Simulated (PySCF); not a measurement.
Vertical excitations of a molecule C₂H₅BF₂O from TDA-PBE/def2-SVPD (PySCF), as energy in eV (oscillator strength): 5.43 (0.008), 5.92 (0.018), 6.68 (0.011), 6.96 (0.007), 7.28 (0.011), 7.45 (0.010), 7.45 (0.014), 7.80 (0.056), 8.01 (0.012), 8.22 (0.017). Lowest triplet (TDA): 5.24 eV. Geometry optimised at r2SCAN-D4/def2-SVP. One conformer was computed; it need not be the lowest.

Task: Pick the molecule that these values belong to.
(A) COCB(F)F
(B) CCOB(F)F
(C) OCCB(F)F
(D) OB(CF)CF

Result: A, COCB(F)F
